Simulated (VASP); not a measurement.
# AlIn: structure and properties in VASP

Wanted: the relaxed cell of AlIn and its properties. The steps: rough relaxation of the start cell, relaxing cell and atoms (PBEsol + D3(BJ)), second relaxation, density, ELF and potential (PBEsol + D3(BJ)), band structure (PBEsol + D3(BJ)), density of states (PBEsol + D3(BJ)) and elastic constants (PBEsol + D3(BJ)). The cell is invented: it takes the structure of a Materials Project entry for GaBi (space group 216 there), with all of its atoms replaced by other elements, volume scaled by an estimate. It may not be a known or stable phase. The atoms of the start are displaced at random from the sites of a F-43m cell.

Program: VASP 6.6.1. Level of theory: PBEsol with D3(BJ); plane waves and PAW (In_d, Al); invented cell. Results are calculated unless marked as measured.

### Step 1. Set-up

Before any relaxation, the start is as follows. The structure is monoclinic, space group Cm (No. 8). That holds within 0.01 Å; VASP, at its tighter tolerance, finds 1 operation. Conventional cell: a = 7.332 Å, b = 4.233 Å, c = 4.233 Å, α = 90.00°, β = 125.26°, γ = 90.00°. Nearest to In lie 4 Al at 2.58 to 2.61 Å. Nearest to Al lie 4 In at 2.58 to 2.61 Å. It derives from GaBi. it takes the structure of a Materials Project entry for GaBi (space group 216 there), with all of its atoms replaced by other elements, volume scaled by an estimate. Farther neighbours are not listed. That group holds within 0.01 Å; judged at 0.001 Å it is P1 (No. 1).

Structure file:

```
In Al
1.0
     0.00000    2.99315    2.99315
     2.99315    0.00000    2.99315
     2.99315    2.99315    0.00000
In Al
1 1
Direct
  0.00167 0.99602 0.00096
  0.25009 0.24918 0.25316
```

### Step 2. Rough relaxation of the start cell

The start is only an estimate, so a cheap relaxation brings it near a minimum before any careful run. PBEsol restores the gradient expansion of exchange and is tuned for the cells of solids. A dispersion term adds the long-range attraction that semilocal functionals lack. D3 with Becke-Johnson damping keeps a finite attraction at short range.

The input, INCAR:

```
SYSTEM = AlIn
PREC = Normal
ENCUT = 400
EDIFF = 1E-05
NELM = 60
ISMEAR = 1
SIGMA = 0.2
LREAL = .FALSE.
ALGO = Fast
GGA = PS
IVDW = 12
NBANDS = 14
LORBIT = 11
LWAVE = .FALSE.
LCHARG = .FALSE.
IBRION = 2
NSW = 40
ISIF = 3
EDIFFG = -0.04
```

The input, POSCAR:

```
AlIn
1.0
    0.0000000000      2.9931550000      2.9931550000
    2.9931550000      0.0000000000      2.9931550000
    2.9931550000      2.9931550000      0.0000000000
In Al
1 1
Direct
    0.0016730000     -0.0039770000      0.0009640000
    0.2500900000      0.2491820000      0.2531590000
```

The input, KPOINTS:

```
Automatic mesh
0
Gamma
5 5 5
0 0 0
```

The projector-augmented-wave data sets are In_d and Al (PBE family, release 64).

The run is started by

```sh
$ mpirun -np 1 vasp_std
```

The log of the run:

```text
[banner, memory and clock lines left out]
running    1 mpi-ranks, on    1 nodes
 distrk:  each k-point on    1 cores,    1 groups
 distr:  one band on    1 cores,    1 groups

 POSCAR found type information on POSCAR InAl
 POSCAR found :  2 types and       2 ions
|                                                                             |
|               ----> ADVICE to this user running VASP <----                  |
|                                                                             |
|     You enforced a specific xc type in the INCAR file but a different       |
|     [... a line on the potential file left out ...]
|     I HOPE YOU KNOW WHAT YOU ARE DOING!                                     |
|                                                                             |

 LDA part: xc-table for (Slater+PW92), standard interpolation
 POSCAR, INCAR and KPOINTS ok, starting setup
 FFT: planning ... GRIDC
 FFT: planning ... GRID_SOFT
 FFT: planning ... GRID
 WAVECAR not read
 entering main loop
       N       E                     dE             d eps       ncg     rms          rms(c)
DAV:   1     0.839943511065E+02    0.83994E+02   -0.62645E+03  1770   0.994E+02
DAV:   2    -0.120175146693E+01   -0.85196E+02   -0.81945E+02  1890   0.255E+02
DAV:   3    -0.568377213991E+01   -0.44820E+01   -0.44545E+01  2226   0.620E+01
DAV:   4    -0.580726396643E+01   -0.12349E+00   -0.12345E+00  2288   0.110E+01
DAV:   5    -0.581282651950E+01   -0.55626E-02   -0.55623E-02  2600   0.191E+00    0.378E+00
RMM:   6    -0.574467630096E+01    0.68150E-01   -0.11047E-01  1798   0.473E+00    0.197E+00
RMM:   7    -0.573104417313E+01    0.13632E-01   -0.37898E-02  1772   0.225E+00    0.389E-01
RMM:   8    -0.572994063662E+01    0.11035E-02   -0.57409E-03  2013   0.895E-01    0.270E-01
RMM:   9    -0.573011416374E+01   -0.17353E-03   -0.20626E-03  2235   0.351E-01    0.139E-01
RMM:  10    -0.573012673070E+01   -0.12567E-04   -0.35466E-04  1860   0.258E-01    0.882E-02
RMM:  11    -0.573012696380E+01   -0.23309E-06   -0.16449E-04  2015   0.147E-01    0.529E-02
RMM:  12    -0.573013242283E+01   -0.54590E-05   -0.62509E-05  1709   0.706E-02
   1 F= -.62630622E+01 E0= -.62598475E+01  d E =-.626306E+01
 curvature:   0.00 expect dE= 0.000E+00 dE for cont linesearch  0.000E+00
 trial: gam= 0.00000 g(F)=  0.518E-03 g(S)=  0.132E+00 ort = 0.000E+00 (trialstep = 0.100E+01)
 search vector abs. value=  0.133E+00
 bond charge predicted
       N       E                     dE             d eps       ncg     rms          rms(c)
DAV:   1    -0.727002025803E+01   -0.15399E+01   -0.37153E+01  2304   0.123E+02    0.667E+00
RMM:   2    -0.602453719413E+01    0.12455E+01   -0.23671E+00  1812   0.243E+01    0.265E+00
RMM:   3    -0.583422059355E+01    0.19032E+00   -0.71372E-01  1789   0.129E+01    0.563E-01
RMM:   4    -0.582804105007E+01    0.61795E-02   -0.89281E-02  1939   0.314E+00    0.260E-01
RMM:   5    -0.582918531753E+01   -0.11443E-02   -0.25153E-02  2053   0.196E+00    0.413E-01
RMM:   6    -0.582996902862E+01   -0.78371E-03   -0.64426E-03  2067   0.808E-01    0.262E-01
RMM:   7    -0.582925084369E+01    0.71818E-03   -0.13931E-03  1894   0.338E-01    0.118E-01
RMM:   8    -0.582914908596E+01    0.10176E-03   -0.56606E-04  2018   0.292E-01    0.105E-01
RMM:   9    -0.582916288306E+01   -0.13797E-04   -0.21696E-04  2257   0.120E-01    0.798E-02
RMM:  10    -0.582918005982E+01   -0.17177E-04   -0.41400E-05  1725   0.708E-02    0.149E-01
RMM:  11    -0.582915900486E+01    0.21055E-04   -0.69495E-05  1600   0.132E-01    0.352E-02
RMM:  12    -0.582916002497E+01   -0.10201E-05   -0.73777E-06  1209   0.273E-02
   2 F= -.63140932E+01 E0= -.63099007E+01  d E =-.510310E-01
 trial-energy change:   -0.051031  1 .order   -0.056839   -0.132585    0.018907
 step:   0.8451(harm=  0.8752)  dis= 0.00286  next Energy=    -6.315579 (dE=-0.525E-01)
 bond charge predicted
       N       E                     dE             d eps       ncg     rms          rms(c)
DAV:   1    -0.585945454566E+01   -0.30296E-01   -0.80024E-01  2058   0.159E+01    0.118E+00
RMM:   2    -0.582714709645E+01    0.32307E-01   -0.64385E-02  1806   0.390E+00    0.403E-01
RMM:   3    -0.582338313338E+01    0.37640E-02   -0.12961E-02  1883   0.156E+00    0.108E-01
RMM:   4    -0.582328556606E+01    0.97567E-04   -0.18957E-03  2031   0.406E-01    0.137E-01
RMM:   5    -0.582333768828E+01   -0.52122E-04   -0.32658E-04  2096   0.210E-01    0.564E-02
RMM:   6    -0.582325889726E+01    0.78791E-04   -0.22035E-04  1806   0.174E-01    0.642E-02
RMM:   7    -0.582326844307E+01   -0.95458E-05   -0.90596E-05  1944   0.818E-02
   3 F= -.63152419E+01 E0= -.63114352E+01  d E =-.521797E-01
 curvature:  -0.41 expect dE=-0.424E-04 dE for cont linesearch -0.107E-04
 trial: gam=-0.01321 g(F)=  0.533E-04 g(S)=  0.495E-04 ort = 0.185E-02 (trialstep = 0.969E+00)
 search vector abs. value=  0.769E-04
 reached required accuracy - stopping structural energy minimisation
```

Elapsed: 15 s, on 1 MPI rank of Intel Xeon 6975P-C (Granite Rapids), shared host; peak memory 0.16 GiB.

The logs omit lines about the potential files and the build; timing stands in the text.

Parts of OUTCAR (step 2):

```text
ion  position               nearest neighbor table
   1  0.002  0.996  0.001-   2 2.58   2 2.58   2 2.60   2 2.61
   2  0.250  0.249  0.253-   1 2.58   1 2.58   1 2.60   1 2.61

  LATTYP: Found a face centered cubic cell.
 ALAT       =     5.9863100000

 Subroutine GETGRP returns: Found  1 space group operations
 (whereof  1 operations were pure point group operations)

The static configuration has the point symmetry C_1 .

 Found     63 irreducible k-points:

   k-points           NKPTS =     63   k-points in BZ     NKDIM =     63   number of bands    NBANDS=     14

   dimension x,y,z NGX =    24 NGY =   24 NGZ =   24
   dimension x,y,z NGXF=    48 NGYF=   48 NGZF=   48

   ENCUT  =  400.0 eV  29.40 Ry    5.42 a.u.   6.90  6.90  6.90*2*pi/ulx,y,z

   NELECT =      16.0000    total number of electrons

 k-points in reciprocal lattice and weights: Automatic mesh
   0.00000000  0.00000000  0.00000000       0.008
   0.20000000  0.00000000  0.00000000       0.016
   0.00000000  0.20000000  0.00000000       0.016
   0.00000000  0.00000000  0.20000000       0.016
   0.20000000  0.20000000  0.20000000       0.016
   0.40000000  0.00000000  0.00000000       0.016
   0.00000000  0.40000000  0.00000000       0.016
   0.00000000  0.00000000  0.40000000       0.016
   0.40000000  0.40000000  0.40000000       0.016
[...]
-0.40000000  0.20000000 -0.20000000       0.016
   0.20000000  0.40000000 -0.40000000       0.016

 Edisp (eV)   -0.48493

 average (electrostatic) potential at core
       1 -96.7333       2 -76.0824

 E-fermi :   3.8646

 k-point     1 :       0.0000    0.0000    0.0000
  band No.  band energies     occupation
    ...
      2     -10.2076      2.00000
      3     -10.2064      2.00000
      4     -10.1114      2.00000
      5     -10.1113      2.00000
      6      -4.3466      2.00000
      7       6.5128     -0.00000
      8       6.5537     -0.00000
      9       6.6030     -0.00000
     10       8.1833      0.00000
     11       8.2009      0.00000
    ...

 k-point     2 :       0.2000    0.0000    0.0000
  band No.  band energies     occupation
    ...
      3     -10.1975      2.00000
      4     -10.1108      2.00000
      5     -10.1105      2.00000
      6      -3.8977      2.00000
      7       3.5720      2.05851
      8       5.8448     -0.00000
      9       5.8974     -0.00000
     10       7.7340     -0.00000
     11       8.9765      0.00000
     12       9.0081      0.00000
    ...

 k-point     3 :       0.0000    0.2000    0.0000
  band No.  band energies     occupation
    ...
      3     -10.1987      2.00000
      4     -10.1106      2.00000
      5     -10.1106      2.00000
      6      -3.9022      2.00000
      7       3.5228      2.03629
      8       5.8800     -0.00000
      9       5.9225     -0.00000
     10       7.7840     -0.00000
     11       8.9903      0.00000
     12       9.0168      0.00000
    ...

 Edisp (eV)   -0.49197

  Total       0.02775     0.01377     0.01510    -0.00636    -0.01940    -0.00390
  in kB       0.76444     0.37946     0.41607    -0.17511    -0.53445    -0.10739
  external pressure =        0.52 kB  Pullay stress =        0.00 kB

  energy-cutoff  :      400.00
  volume of cell :       58.15
      direct lattice vectors                 reciprocal lattice vectors
    -0.004334142  3.064169669  3.064202496    -0.162377522  0.163007984  0.163113277
     3.073742197 -0.014124677  3.073993033     0.162500343 -0.161850896  0.162079010
     3.071708087  3.071926095 -0.012090569     0.162714704  0.162188077 -0.161956189

 POSITION                                       TOTAL-FORCE (eV/Angst)
 -----------------------------------------------------------------------------------
      3.06743     -0.00572      3.06772        -0.022504     -0.001190     -0.006661
      1.53951      1.54023      1.52841         0.022504      0.001190      0.006661
 -----------------------------------------------------------------------------------
    total drift:                                0.010857      0.002075      0.002700

  FREE ENERGIE OF THE ION-ELECTRON SYSTEM (eV)
  ---------------------------------------------------
  free  energy   TOTEN  =        -6.3152419304 eV

  energy  without entropy=       -6.3038217249  energy(sigma->0) =       -6.31143520

 reached required accuracy - stopping structural energy minimisation

 total charge
# of ion       s       p       d       tot
------------------------------------------
    1        0.967   0.725   9.829  11.521
    2        0.483   0.315   0.000   0.798
--------------------------------------------------
tot          1.449   1.040   9.829  12.318

[... 3 further parts left out ...]
```

CONTCAR:

```
AlIn
   1.00000000000000
    -0.0043341423376292    3.0641696687010582    3.0642024963664443
     3.0737421966856378   -0.0141246771417738    3.0739930327742897
     3.0717080874183913    3.0719260953224419   -0.0120905694144323
  In              Al
     1     1
Direct
     0.0013718643720210    0.9965983247418317    0.0013507586906416
     0.2503911356279759    0.2486066752581668    0.2527722413093583
```

The k-mesh is coarse for a metal. This relaxation is a rough one on cheap settings, only to bring the start near its minimum. The PAW data sets were made with PBE, which is usual practice but a small mismatch for other functionals. After so large a change of volume the plane waves of the start cell no longer fit, so the final stress carries a basis-set error. Dispersion corrections of this kind ignore metallic screening and tend to overbind metals.

The steps of the relaxation:

| step | energy less that of the first step (eV) | largest force (eV/Å) | pressure (GPa) | volume (Å³) |
| --- | --- | --- | --- | --- |
| 1 | 0.0000 | 0.0733 | 4.01 | 53.63 |
| 2 | -0.0510 | 0.0451 | -0.52 | 59.01 |
| 3 | -0.0522 | 0.0235 | 0.05 | 58.15 |

| cell as run | before | after | change |
| --- | --- | --- | --- |
| a (Å) | 4.233 | 4.333 | +2.4 % |
| b (Å) | 4.233 | 4.347 | +2.7 % |
| c (Å) | 4.233 | 4.344 | +2.6 % |
| α (°) | 60.00 | 60.28 | +0.5 % |
| β (°) | 60.00 | 60.18 | +0.3 % |
| γ (°) | 60.00 | 60.20 | +0.3 % |
| volume (Å³/atom) | 26.82 | 29.08 | +8.4 % |

The relaxed structure:

```xyz
2
Lattice="-0.0043 3.0642 3.0642 3.0737 -0.0141 3.0740 3.0717 3.0719 -0.0121" Properties=species:S:1:pos:R:3 pbc="T T T"
In   -0.0063    0.0084   -0.0063
Al    1.5395    1.5402    1.5284
```

Numbers from this step:

* electrons: 16
* bands: 14
* irreducible k-points: 63
* symmetry operations: 1
* free energy (TOTEN): -6.315 eV
* energy at zero smearing: -6.311 eV
* Fermi energy: 3.865 eV
* pressure: 0.05200 GPa
* metallic: yes
* SCF cycles over all ionic steps: 31

It ends with a largest force of 0.023 eV/Å and a pressure of 0.05 GPa.

### Step 3. Relaxing cell and atoms (PBEsol + D3(BJ))

Properties are meant for the cell that this level of theory prefers, so cell and atoms are relaxed first (ISIF = 3) until forces and stress are small; EDIFFG sets the threshold.

The input, INCAR:

```
SYSTEM = AlIn
PREC = Accurate
ENCUT = 400
EDIFF = 1E-06
NELM = 100
ISMEAR = 1
SIGMA = 0.2
LREAL = .FALSE.
ALGO = Normal
GGA = PS
IVDW = 12
NBANDS = 14
LORBIT = 11
LWAVE = .FALSE.
LCHARG = .FALSE.
IBRION = 2
NSW = 60
ISIF = 3
EDIFFG = -0.01
```

The input, POSCAR:

```
AlIn
1.0
    3.7580565300     -2.1821792700      0.0000000000
    3.7580565300      2.1821792700      0.0000000000
   -2.4913510700      0.0000000000      3.5456538700
In Al
1 1
Direct
    0.9965983250      0.9965983250      0.9986281360
    0.2483132410      0.2483132410      0.7496088640
```

The input, KPOINTS:

```
Automatic mesh
0
Gamma
6 6 6
0 0 0
```

The cell reached was symmetrised within 0.01 Å before this step, which raises the operations from 1 to 2, which the run then keeps.

The run is started by

```sh
$ mpirun -np 1 vasp_std
```

The log of the run:

```text
[banner, memory and clock lines left out]
running    1 mpi-ranks, on    1 nodes
[...]
[... a notice as in an earlier step ...]

 LDA part: xc-table for (Slater+PW92), standard interpolation
 POSCAR, INCAR and KPOINTS ok, starting setup
[...]
entering main loop
       N       E                     dE             d eps       ncg     rms          rms(c)
DAV:   1     0.832650058225E+02    0.83265E+02   -0.62482E+03  1910   0.981E+02
DAV:   2    -0.119788261341E+01   -0.84463E+02   -0.81427E+02  2018   0.252E+02
DAV:   3    -0.573595651485E+01   -0.45381E+01   -0.45120E+01  2456   0.618E+01
DAV:   4    -0.586199420101E+01   -0.12604E+00   -0.12601E+00  2504   0.112E+01
[...]
DAV:   9    -0.580308584898E+01    0.28525E-06   -0.14651E-04  2586   0.124E-01    0.672E-02
DAV:  10    -0.580309260926E+01   -0.67603E-05   -0.11401E-05  2328   0.259E-02    0.553E-03
DAV:  11    -0.580309279210E+01   -0.18283E-06   -0.48420E-07  1582   0.813E-03
   1 F= -.62950662E+01 E0= -.62939737E+01  d E =-.629507E+01
[... from here on, the cycles between the ionic steps are left out ...]
   2 F= -.62952892E+01 E0= -.62941676E+01  d E =-.222982E-03
   6 F= -.63004265E+01 E0= -.62997876E+01  d E =-.512662E-02
  11 F= -.65054234E+01 E0= -.65049237E+01  d E =-.210123E+00
  16 F= -.65055489E+01 E0= -.65050682E+01  d E =-.125513E-03
  21 F= -.65071138E+01 E0= -.65067385E+01  d E =-.132630E-02
  26 F= -.65554509E+01 E0= -.65553382E+01  d E =-.496634E-01
  31 F= -.68373991E+01 E0= -.68376794E+01  d E =-.331612E+00
  36 F= -.68564719E+01 E0= -.68557604E+01  d E =-.174279E-01
  41 F= -.68994076E+01 E0= -.68988908E+01  d E =-.429356E-01
  46 F= -.69726464E+01 E0= -.69725738E+01  d E =-.713017E-01
  51 F= -.70950836E+01 E0= -.70961444E+01  d E =-.113732E+00
  56 F= -.71772958E+01 E0= -.71776134E+01  d E =-.782703E-01
  59 F= -.72933662E+01 E0= -.72941463E+01  d E =-.116070E+00
  60 F= -.73217048E+01 E0= -.73219568E+01  d E =-.283387E-01
 trial-energy change:   -0.028339  1 .order   -0.028135   -0.033972   -0.022299
 step:   0.6702(harm=  0.7762)  dis= 0.04158  next Energy=    -7.339275 (dE=-0.459E-01)
```

The job ended after 7.9 min (1 MPI rank; peak memory 0.2 GiB).

Parts of OUTCAR (step 3):

```text
 Edisp (eV)   -0.62146

 k-point     1 :       0.0000    0.0000    0.0000
  band No.  band energies     occupation
    ...
      3      -7.3468      2.00000
      4      -7.2488      2.00000
      5      -7.2439      2.00000
      6      -2.8477      2.00000
      7       7.0261      0.89966
      8       7.2705     -0.07000
      9       7.8757     -0.00000
     10      10.5129     -0.00000
     11      11.6411      0.00000
     12      13.7777      0.00000
    ...

 Edisp (eV)   -0.63164

  Total      -1.01712    -1.69650    -0.99331     0.00000     0.00000     0.25847
  in kB     -36.05198   -60.13284   -35.20815     0.00000     0.00000     9.16159
  external pressure =      -43.80 kB  Pullay stress =        0.00 kB

 POSITION                                       TOTAL-FORCE (eV/Angst)
 -----------------------------------------------------------------------------------
      4.15745      0.00000      2.21139        -0.113930      0.000000     -0.261336
      1.11976      0.00000      2.45662         0.113930      0.000000      0.261336
 -----------------------------------------------------------------------------------
    total drift:                                0.000123      0.000000      0.000716

  FREE ENERGIE OF THE ION-ELECTRON SYSTEM (eV)
  ---------------------------------------------------
  free  energy   TOTEN  =        -7.3217048415 eV

  energy  without entropy=       -7.3224606151  energy(sigma->0) =       -7.32195677

[... 19 further parts left out ...]
[key lines of the parts left out:]
E-fermi :   7.0142
```

CONTCAR:

```
AlIn
   1.00000000000000
     2.4540789868875503   -2.7125908915055739    0.9894460587024343
     2.4540789868875503    2.7125908915055739    0.9894460587024343
    -1.1132979539900261    0.0000000000000000    2.9462112658095228
  In              Al
     1     1
Direct
     0.8828041319630843    0.8828041319630843    0.1576331431167047
     0.3621074340369145    0.3621074340369145    0.5906038568832989
```

The relaxation used up its NSW steps before forces and stress met EDIFFG.

(Part 1 of 3 ends here.)

[Lines on the potential files, build, host, timing and source positions are cut from VASP's logs without a mark.]

[Logs are printed without paths, hosts, clocks, repeated set-up lines and the standing remarks that a program may print on its own settings, such as how far it seeks lower states.]

[Hosts, paths, dates, database ids (printed as entryN), source tags and the programs' standing remarks are cut or masked in the printed files.]

[A measured line is paired with the nearest computed mode of its activity, which favours agreement.]

[In band tables of VASP the shares of atoms and orbitals are scaled to a sum of 1 inside the atoms' spheres.]
